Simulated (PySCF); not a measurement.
Gas-phase reaction: 4 GeCl3 + Br2 ⇌ GeBr2 + 3 GeCl4

Computed with PySCF and rigid-rotor harmonic-oscillator thermochemistry at 1 bar. † marks an energy on the PBE0/def2-TZVP geometry and frequencies; other levels use their own. 6-31G* has spherical d functions here. Open shells (unrestricted): GeCl3 (multiplicity 2); the rest are closed-shell singlets. Br, Ge: all electrons, no relativistic terms. GeCl3: computed as isolated molecules; such fragments, hydroxides, amides, oligomers or adducts are transient or little studied in the gas. The harmonic model lacks anharmonicity and excited electronic states, which grow with temperature; levels with a mode under 35 cm⁻¹ are left out. Soft modes under 120 cm⁻¹ make the harmonic entropy rough for GeBr2.

| level | ΔE electronic, kJ | ΔH°(298 K), kJ | ΔS°(298 K), J/K | ΔG°(2000 K), kJ |
|---|---|---|---|---|
| BLYP/def2-TZVP† | -515 | -509 | -224 | -83 |
| HF/6-31G* | -531 | -525 | -223 | -100 |
| HF/def2-TZVP† | -542 | -537 | -224 | -110 |
| PBE0/def2-SVP† | -614 | -608 | -224 | -182 |
| LDA/def2-TZVP† | -628 | -622 | -224 | -196 |
| ωB97X-V/def2-TZVP† | -655 | -649 | -224 | -223 |
ΔH° is lowest at ωB97X-V/def2-TZVP† and highest at BLYP/def2-TZVP†. No reference value is set beside these.
